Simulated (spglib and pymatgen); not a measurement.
# CdNi3C in Pm-3m

Space group Pm-3m (No. 221); a = b = c = 3.866 Å, α = β = γ = 90.00°

| atom | site | symmetry | x | y | z |
|---|---|---|---|---|---|
| Cd | 1b | m-3m | 0.5000 | 0.5000 | 0.5000 |
| Ni | 3d | 4/mm.m | 0.0000 | 0.0000 | 0.5000 |
| C | 1a | m-3m | 0.0000 | 0.0000 | 0.0000 |

Task: Expand the sites to the full conventional cell.

Result: 5 atoms, in fractional coordinates:

```
atom       x       y       z
----  ------  ------  ------
Cd    0.5000  0.5000  0.5000
Ni    0.0000  0.0000  0.5000
Ni    0.0000  0.5000  0.0000
Ni    0.5000  0.0000  0.0000
C     0.0000  0.0000  0.0000
```

Structure: Materials Project mp-1206343, relaxed with DFT. Worked out with spglib and pymatgen to 0.01 Å.
